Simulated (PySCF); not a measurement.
Constitutional and geometric isomers with formula CH5BSi. All species are isolated molecules in the gas phase. One relaxed conformer stands for each flexible species; it need not be the lowest. Strings in code marks are SMILES.

The S1 excitation (TDA) from two functionals at the same geometries (r2SCAN-D4/def2-TZVP), both in PySCF: PBE-D3(BJ)/def2-TZVP and r2SCAN-D4/def2-TZVP. Excitations are Tamm–Dancoff values on a coarser integration grid. The basis has no diffuse functions, so Rydberg states are missing or too high.

```tsv
species	r2SCAN-D4/def2-TZVP (eV)
`[SiH2]1CB1`	4.40
`[SiH3]/C=B\[H]`	4.21
`[H]/B=[SiH]/C`	1.39
`C(B)=[SiH2]`	4.38
`[SiH3]B=C`	3.15
`CB=[SiH2]`	2.10
```

What does PBE-D3(BJ)/def2-TZVP give for each?


- `[SiH2]1CB1`: 4.11
- `[SiH3]/C=B\[H]`: 3.81
- `[H]/B=[SiH]/C`: 1.12
- `C(B)=[SiH2]`: 3.94
- `[SiH3]B=C`: 2.83
- `CB=[SiH2]`: 1.84
Over these rows, drawn at random from the members with no instability flagged (it was tested for open shells, ions and some series alone), PBE minus r2SCAN-D4: mean -0.33 eV, from -0.44 eV to -0.26 eV.
